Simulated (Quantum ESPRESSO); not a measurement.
# SiC (Moissanite 3C): from Born charge to LO-TO splitting

How high does the longitudinal optical mode of SiC (Moissanite 3C) lie, given the transverse one, the Born charge and ε∞?

Main program and level: Quantum ESPRESSO 7.5; DFT LDA, scalar-relativistic, plane waves, PseudoDojo norm-conserving pseudopotentials.

### Step 1. The relaxed structure

The structure is cubic, space group F-43m (No. 216). The conventional cell has a = 4.326 Å, b = 4.326 Å, c = 4.326 Å, α = 90.00°, β = 90.00°, γ = 90.00°. Nearest to Si lie 4 C at 1.87 Å. Nearest to C lie 4 Si at 1.87 Å. Farther neighbours are not listed.

This is the cell after its relaxation at this level of theory, not the database cell from which that began.

### Step 2. What the response run gave

A linear-response run on the relaxed cell, with the response to an electric field; only its zone-centre results are used. Cutoff 90 Ry, k mesh 12×12×12.

Log:

```text
[banners, grids, parts of the stress and lines that vanish by symmetry left out]
Program PHONON v.7.5
     Reading xml data from directory:

[...]
Exchange-correlation= PW
                           (   1   4   0   0   0   0   0)
[...]
kinetic-energy cut-off    =      90.0000  Ry
     charge density cut-off    =     360.0000  Ry
     convergence threshold     =      1.0E-18
[...]
Exchange-correlation= PW
                           (   1   4   0   0   0   0   0)
[...]
q = (   0.0000000   0.0000000   0.0000000 )
     25 Sym.Ops. (with q -> -q+G )
     G cutoff =  304.6420  (  15665 G-vectors)     FFT grid: ( 36, 36, 36)
     number of k points=    72
[...]
Mode symmetry, T_d (-43m)  point group:
[...]
Dielectric constant
[...]
End of electric fields calculation
          Dielectric constant in cartesian axis
          (       6.878850855      -0.000000000      -0.000000000 )
          (       0.000000000       6.878850855       0.000000000 )
          (      -0.000000000      -0.000000000       6.878850855 )
          Effective charges (d Force / dE) in cartesian axis without acoustic sum rule applied (asr)
           atom    1  Si    Mean Z*:        2.72195
      Ex  (        2.72195        0.00000        0.00000 )
      Ey  (        0.00000        2.72195       -0.00000 )
      Ez  (        0.00000       -0.00000        2.72195 )
           atom    2  C     Mean Z*:       -2.72347
      Ex  (       -2.72347        0.00000       -0.00000 )
      Ey  (        0.00000       -2.72347       -0.00000 )
      Ez  (       -0.00000       -0.00000       -2.72347 )
          Effective charges Sum: Mean:       -0.00151
[...]
Effective charges (d Force / dE) in cartesian axis with asr applied:
           atom    1  Si    Mean Z*:        2.72271
[...]
atom    2  C     Mean Z*:       -2.72271
[...]
Representation #   1 modes #   1   2   3
[...]
End of self-consistent calculation
     Convergence has been achieved
     Representation #   2 modes #   4   5   6
[...]
End of self-consistent calculation
     Convergence has been achieved
[...]
Dielectric constant in cartesian axis
          (       6.878850855      -0.000000000      -0.000000000 )
          (       0.000000000       6.878850855       0.000000000 )
          (      -0.000000000      -0.000000000       6.878850855 )
          Effective charges (d Force / dE) in cartesian axis without acoustic sum rule applied (asr)
           atom    1  Si    Mean Z*:        2.72195
      Ex  (        2.72195        0.00000        0.00000 )
      Ey  (        0.00000        2.72195       -0.00000 )
      Ez  (        0.00000       -0.00000        2.72195 )
           atom    2  C     Mean Z*:       -2.72347
      Ex  (       -2.72347        0.00000       -0.00000 )
      Ey  (        0.00000       -2.72347       -0.00000 )
      Ez  (       -0.00000       -0.00000       -2.72347 )
          Effective charges Sum: Mean:       -0.00151
[...]
Effective charges (d Force / dE) in cartesian axis with asr applied:
           atom    1  Si    Mean Z*:        2.72271
[...]
atom    2  C     Mean Z*:       -2.72271
[...]
q = (    0.000000000   0.000000000   0.000000000 )
[...]
freq (    1) =      -0.028412 [THz] =      -0.947737 [cm-1]
     freq (    2) =      -0.028412 [THz] =      -0.947737 [cm-1]
     freq (    3) =      -0.028412 [THz] =      -0.947737 [cm-1]
     freq (    4) =      23.926420 [THz] =     798.099477 [cm-1]
     freq (    5) =      23.926420 [THz] =     798.099477 [cm-1]
     freq (    6) =      23.926420 [THz] =     798.099477 [cm-1]
[...]
Mode symmetry, T_d (-43m)  point group:
     freq (   1-   3) =         -0.9  [cm-1]   --> T_2  G_15 P_4   I+R
     freq (   4-   6) =        798.1  [cm-1]   --> T_2  G_15 P_4   I+R

   JOB DONE.
```

```csv
quantity,value
cell volume Ω (Å³),20.233
mass of Si (u),28.085
mass of C (u),12.011
"Born charge of Si, raw (e)",2.722
"Born charge of C, raw (e)",-2.724
ε∞,6.879
ω(TO) after the sum rule (cm⁻¹),798.1
```

### Step 3. The calculation

The charges must sum to zero over the cell; taking off their mean, -0.001 e, leaves Z* = 2.723 e on Si. In the polar mode Si moves against C, so the reduced mass is μ = 28.09 × 12.01 / 40.10 = 8.413 u.

A longitudinal wave builds up a field that adds to the restoring force: ω(LO)² = ω(TO)² + 4π Z*² / (μ Ω ε∞), in Hartree atomic units. With μ = 15336 electron masses and Ω = 136.54 bohr³ the second term is 6.4675e-06 Ha², or 311535 cm⁻² (1 Ha = 219474.6 cm⁻¹).

So ω(LO) = √(636964 + 311535) = 973.9 cm⁻¹, and by the Lyddane-Sachs-Teller relation ε₀ = ε∞ (ω(LO)/ω(TO))² = 10.24.

### Step 4. Check against the program

The analysis program adds the same non-analytic term to the full matrix, here for q along (1 0 0).

Log:

```text
[banner, memory and clock lines left out]
Program DYNMAT v.7.5

     Reading Dynamical Matrix from file g.dyn
     ...Force constants read
     ...epsilon and Z* read

     Polarizability (A^3 units)
     multiply by 0.337882 for Clausius-Mossotti correction
         9.465455    0.000000   -0.000000
        -0.000000    9.465455   -0.000000
        -0.000000    0.000000    9.465455

     IR activities are in (D/A)^2/amu units

# mode   [cm-1]    [THz]      IR
    1     -0.00   -0.0000    0.0000
    2      0.00    0.0000    0.0000
    3      0.00    0.0000    0.0000
    4    798.10   23.9265   20.3291
    5    798.10   23.9265   20.3291
    6    973.91   29.1970   20.3291
```

ε₀ comes from the program's run without a direction of q.

```csv
quantity,by hand,program
ω(LO) (cm⁻¹),973.9,973.9
ε₀,10.24,10.24
```

### Step 5. Results

| Quantity | Value |
| --- | --- |
| TO mode | 798.1 cm⁻¹ |
| LO mode | 973.9 cm⁻¹ |
| static dielectric constant | 10.24 |

The LO mode of SiC (Moissanite 3C) lies at 974 cm⁻¹, 176 cm⁻¹ above the TO mode; the formula meets the program within 0.1 cm⁻¹, as it must for a cubic crystal with one polar mode. ω(LO)² − ω(TO)² goes with Z*²/ε∞: an error of 5 % in ε∞ would move the LO mode by 7.6 cm⁻¹, and semilocal functionals tend to overestimate ε∞. These are harmonic values at zero temperature, at the volume of this functional, for the structure held cubic; stability elsewhere in the zone is no part of this calculation.

Wall times in the study that this comes from, which may hold more runs than are used here (LDA, SiC, 2 atoms), on shared hosts:

| program | run | k-mesh | cutoff | hardware | runs | wall time |
| --- | --- | --- | --- | --- | --- | --- |
| Quantum ESPRESSO's pw.x | SCF | 4×4×4 to 16×16×16 | 90 Ry | 4 MPI ranks of Arm Neoverse V2 | 8 | 1.6 to 14 s each |
| Quantum ESPRESSO's pw.x | cell relaxation | 10×10×10 | 108 Ry | 4 MPI ranks of Arm Neoverse V2 | 1 | 22 s |
| Quantum ESPRESSO's ph.x | phonons by linear response | 12×12×12 to 16×16×16 | 90 Ry | 4 MPI ranks of Arm Neoverse V2 | 4 | 57 s to 1.9 min each |
| Quantum ESPRESSO's dynmat.x | zone-centre modes, IR and Raman | 12×12×12 | 90 Ry | 1 thread of Arm Neoverse V2 | 2 | 0.47 s each |
| Quantum ESPRESSO's ph.x | phonons by linear response (altered settings) | 4×4×4 to 10×10×10 | 90 Ry | 4 MPI ranks of Arm Neoverse V2 | 4 | 8.3 to 40 s each |

Each time is that of one step. Some steps read the files of earlier runs, which need not all be listed here.

[Host names and launcher messages were left out of these logs when they were recorded.]

[Logs are printed without paths, hosts, clocks, repeated set-up lines and the standing remarks that a program may print on its own settings, such as how far it seeks lower states.]

[Hosts, paths, dates, database ids (printed as entryN), source tags and the programs' standing remarks are cut or masked in the printed files.]
